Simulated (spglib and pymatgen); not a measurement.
Space group R-3m, hexagonal axes (No. 166); a = b = 3.2668 Å, c = 32.0316 Å, α = β = 90.00°, γ = 120.00°

```json
[
 {"atom": "Zr", "site": "6c", "symmetry": "3m", "x": "0.0000", "y": "0.0000", "z": "0.1258"},
 {"atom": "Zr", "site": "6c", "symmetry": "3m", "x": "0.0000", "y": "0.0000", "z": "0.3746"},
 {"atom": "C", "site": "3a", "symmetry": "-3m", "x": "0.0000", "y": "0.0000", "z": "0.0000"},
 {"atom": "N", "site": "6c", "symmetry": "3m", "x": "0.0000", "y": "0.0000", "z": "0.2485"},
 {"atom": "N", "site": "3b", "symmetry": "-3m", "x": "0.0000", "y": "0.0000", "z": "0.5000"}
]
```

Q: List all atoms of the conventional cell.

A: 24 atoms, in fractional coordinates:

```
atom       x       y       z
----  ------  ------  ------
Zr    0.0000  0.0000  0.1258
Zr    0.0000  0.0000  0.8742
Zr    0.3333  0.6667  0.5409
Zr    0.3333  0.6667  0.7925
Zr    0.6667  0.3333  0.2075
Zr    0.6667  0.3333  0.4591
Zr    0.0000  0.0000  0.3746
Zr    0.0000  0.0000  0.6254
Zr    0.3333  0.6667  0.0413
Zr    0.3333  0.6667  0.2921
Zr    0.6667  0.3333  0.7079
Zr    0.6667  0.3333  0.9587
C     0.0000  0.0000  0.0000
C     0.3333  0.6667  0.6667
C     0.6667  0.3333  0.3333
N     0.0000  0.0000  0.2485
N     0.0000  0.0000  0.7515
N     0.3333  0.6667  0.4182
N     0.3333  0.6667  0.9152
N     0.6667  0.3333  0.0848
N     0.6667  0.3333  0.5818
N     0.0000  0.0000  0.5000
N     0.3333  0.6667  0.1667
N     0.6667  0.3333  0.8333
```

Coordinates from mp-1215387 of the Materials Project (computed, not measured). (spglib and pymatgen; tolerance 0.01 Å.)
